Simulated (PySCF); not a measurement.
Gas-phase reaction: SnF₄ → SnF₂ + 2 F

Method: PySCF energies (xtb for GFN2) plus ideal-gas RRHO corrections (1 bar). † marks an energy on the PBE0/def2-TZVP geometry and frequencies; other levels use their own. CCSD(T) freezes the core. Open shells (unrestricted): F (multiplicity 2, electronic degeneracy 6); the rest are closed-shell singlets. GFN2 has no spin-polarisation term. Spin-orbit splitting is ignored; it lowers the true energy and changes the entropy of F. Sn: scalar-relativistic def2 core potential, no spin-orbit coupling. CCSD(T) isn't extrapolated to the basis-set limit; its ΔH°(298 K) is 641.0 kJ in def2-SVP and 684.9 kJ in def2-TZVPP. The harmonic model lacks anharmonicity and excited electronic states, which grow with temperature; levels with a mode under 35 cm⁻¹ are left out.

ΔH° and ΔS° at 298 K: CCSD(T)/def2-TZVPP† 685 kJ, 279 J/K; GFN2-xTB 389 kJ, 251 J/K; M06-2X/def2-TZVP† 722 kJ, 279 J/K; LDA/def2-TZVP† 850 kJ, 279 J/K.

Q: With the heat capacities included, give log10 K (1 bar) at 500, 600, 1200, 1400, 2500 K from CCSD(T)/def2-TZVPP†, GFN2-xTB, M06-2X/def2-TZVP†, LDA/def2-TZVP†.

A: 
```csv
T (K),CCSD(T)/def2-TZVPP†,GFN2-xTB,M06-2X/def2-TZVP†,LDA/def2-TZVP†
500,-57.0,-27.6,-60.8,-74.2
600,-45.1,-20.9,-48.3,-59.4
1200,-15.3,-4.1,-16.9,-22.5
1400,-11.1,-1.7,-12.5,-17.2
2500,0.0,4.5,-0.8,-3.4
```
